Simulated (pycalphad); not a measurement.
Computed with pycalphad from the COST 507 light-alloy database (1999), at 1 atm. These are 1990s assessments: newer ones move some temperatures and phases. Phase fractions are per mole of atoms.

### Question
Give the equilibrium state of Mg-4.65Al-6.62Mn (at.%) at 452 °C.

### Answer
hcp, fraction 0.890, with 0.27 Al, 0.02 Mn at.%; β-Mn, fraction 0.110, with 40.0 Al, 60.0 Mn at.%.

### Question
Give the equilibrium state of Mg-4.65Al-6.62Mn (at.%) at 877 °C.

### Answer
```
T = 1150.00 K, P = 101325 Pa, N = 1 mol of atoms
G = -61061 J/mol, H = 32144 J/mol, S = 81.05 J/(mol K)  (SER reference)
chemical potentials (J/mol): Mg -59224, Al -88688, Mn -66265
phase             fraction      x(Mg)      x(Al)      x(Mn)
LIQUID              0.9237     0.9605     0.0271     0.0124
CUB_A13             0.0763     0.0010     0.2819     0.7171
```

CUB_A13 is β-Mn.
